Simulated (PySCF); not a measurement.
Gas-phase reaction: 2 AlClF → AlCl + AlF₂ + Cl

Method: PySCF energies plus ideal-gas RRHO corrections (1 bar). 'Table' is the NASA 1993 thermochemical table (part measured, part estimated). After a fit of one offset per element over all species, the range-separated, M06-2X, PBE0/def2-QZVP and CCSD(T)/def2-TZVPP enthalpies, where run, lie to one side of the table for AlClF (+54 kJ/mol), AlCl (-22 kJ/mol), AlF₂ (+60 kJ/mol): a fault of the table's entry, another state or a shared error of the levels is possible; this was not checked at source. † marks an energy on the PBE0/def2-TZVP geometry and frequencies; other levels use their own. MP2 and CCSD(T) freeze the core. 6-31G* has spherical d functions here. Open shells (unrestricted): AlClF (multiplicity 2), AlF₂ (multiplicity 2), Cl (multiplicity 2, electronic degeneracy 6); the rest are closed-shell singlets. Spin-orbit splitting is ignored; it lowers the true energy and changes the entropy of Cl. B3LYP is the form with VWN-RPA correlation. For this reaction the table lies outside the span of B3LYP, CCSD(T), M06-2X, MP2, PBE0, r2SCAN, ωB97M-V, ωB97X-V in their largest bases here; which side is off was not settled. MP2 isn't extrapolated to the basis-set limit; its ΔH°(298 K) is 292.5 kJ in def2-SVP and 312.7 kJ in def2-TZVPP. CCSD(T) isn't extrapolated to the basis-set limit; its ΔH°(298 K) is 262.5 kJ in def2-SVP and 281.3 kJ in def2-TZVPP. The harmonic model lacks anharmonicity and excited electronic states, which grow with temperature; levels with a mode under 35 cm⁻¹ are left out. The table's entry may be an old estimate for AlClF, AlCl, AlF₂ (not checked at source).

| level | ΔH°(298 K), kJ | minus table | ΔG°(2000 K), kJ |
|---|---|---|---|
| table | 354.4 | - | 164.6 |
| B3LYP/6-31G* | 275.5 | -78.9 | 83.9 |
| BLYP/def2-TZVP† | 273.4 | -81.0 | 81.0 |
| CCSD(T)/def2-SVP† | 262.5 | -91.9 | 70.1 |
| HF/6-31G* | 242.2 | -112.2 | 47.4 |
| MP2/def2-TZVPP† | 312.7 | -41.7 | 120.3 |
| PBE0/def2-SVP† | 303.9 | -50.5 | 111.5 |
| PBE0/def2-TZVP | 305.8 | -48.6 | 113.4 |
